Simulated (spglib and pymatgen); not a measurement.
Space group Im-3m (No. 229); a = 8.5451 Å, b = 8.5451 Å, c = 8.5451 Å, α = 90.00°, β = 90.00°, γ = 90.00°

```csv
atom,site,symmetry,x,y,z
Dy,8c,.-3m,0.2500,0.2500,0.2500
Ga,12e,4m.m,0.0000,0.0000,0.2979
Ga,12d,-4m.2,0.0000,0.2500,0.5000
Pt,2a,m-3m,0.0000,0.0000,0.0000
```

Q: Decompose the zone-centre vibrations into irreducible representations and say which are IR or Raman active.

A: Point group m-3m, 17 atoms in the primitive cell, 51 modes. Γ = A1g + A2g + 2Eg + 2T1g + 2T2g + A2u + Eu + 7T1u + 3T2u. Acoustic: T1u. IR active: 6T1u. Raman active: A1g + 2Eg + 2T2g. Silent: A2g + 2T1g + A2u + Eu + 3T2u. (Labels as in phonopy's character tables, standard setting.)

Structure: Materials Project mp-1212792, relaxed with DFT. Worked out with spglib and pymatgen to 0.01 Å.
